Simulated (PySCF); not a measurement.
Precursor series Cd N(CH3)2-Br. Gas-phase values, no solvent. One relaxed conformer stands for each flexible species; it need not be the lowest.

These are B3LYP-D3(BJ)/def2-TZVP // TPSS-D3(BJ)/def2-SVP (PySCF) values and carry that method's errors. All candidates: neutral, multiplicity 1. B3LYP has the VWN-RPA correlation part, as in Gaussian. 

| Item | Value |
|---|---|
| HOMO–LUMO gap | 4.05 eV |
| LUMO | -1.84 eV |
| HOMO | -5.89 eV |

Problem. Name which member has these values.
A. [Cd(N(CH3)2)2]
B. [Cd(Br)2]
C. [Cd(N(CH3)2)(Br)]

Solution. C, [Cd(N(CH3)2)(Br)]. The others give [Cd(Br)2]: 5.42 eV, -2.71 eV, -8.13 eV; [Cd(N(CH3)2)2]: 4.40 eV, -0.97 eV, -5.37 eV
